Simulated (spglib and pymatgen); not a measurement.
Total pair distribution g(r) of the ideal crystal, all pairs weighted alike, broadened by a Gaussian of σ = 0.08 Å:

(r (Å), g(r)): (2.5, 0.00); (2.6, 0.11); (2.7, 1.14); (2.8, 2.76); (2.9, 2.09); (3.0, 2.59); (3.1, 3.19); (3.2, 2.21); (3.3, 2.32); (3.4, 2.32); (3.5, 0.89); (3.6, 0.08); (3.7, 0.06); (3.8, 0.46); (3.9, 0.77); (4.0, 0.37); (4.1, 0.72); (4.2, 1.15); (4.3, 0.82); (4.4, 0.43); (4.5, 0.13); (4.6, 0.43); (4.7, 1.19); (4.8, 1.29); (4.9, 0.93); (5.0, 1.14); (5.1, 1.13); (5.2, 1.03); (5.3, 1.10); (5.4, 0.95); (5.5, 0.97); (5.6, 1.12); (5.7, 1.49); (5.8, 0.93); (5.9, 1.42); (6.0, 1.59)

Pick the candidate that matches the pair distribution.
(A) Nd2Ni2Sn, Immm (No. 71), a = 4.3513 Å, b = 5.7098 Å, c = 8.5682 Å, α = β = γ = 90.00°
(B) NdSnRh, P-62m (No. 189), a = b = 7.4440 Å, c = 4.1739 Å, α = β = 90.00°, γ = 120.00°
(C) DySnRh, P-62m (No. 189), a = b = 7.5687 Å, c = 3.7765 Å, α = β = 90.00°, γ = 120.00°
(D) NdCuSn, P6₃/mmc (No. 194), a = b = 4.5263 Å, c = 8.0021 Å, α = β = 90.00°, γ = 120.00°

B, NdSnRh, P-62m (No. 189), a = b = 7.4440 Å, c = 4.1739 Å, α = β = 90.00°, γ = 120.00°

Other candidates: Nd2Ni2Sn, DFT-relaxed, Materials Project mp-1207129; DySnRh, DFT-relaxed, Materials Project mp-1079974; NdCuSn, DFT-relaxed, Materials Project mp-1071618.

The structure is the DFT-relaxed one (GGA, GGA+U or r2SCAN) of Materials Project entry mp-567214. By spglib and pymatgen, symprec 0.01 Å.
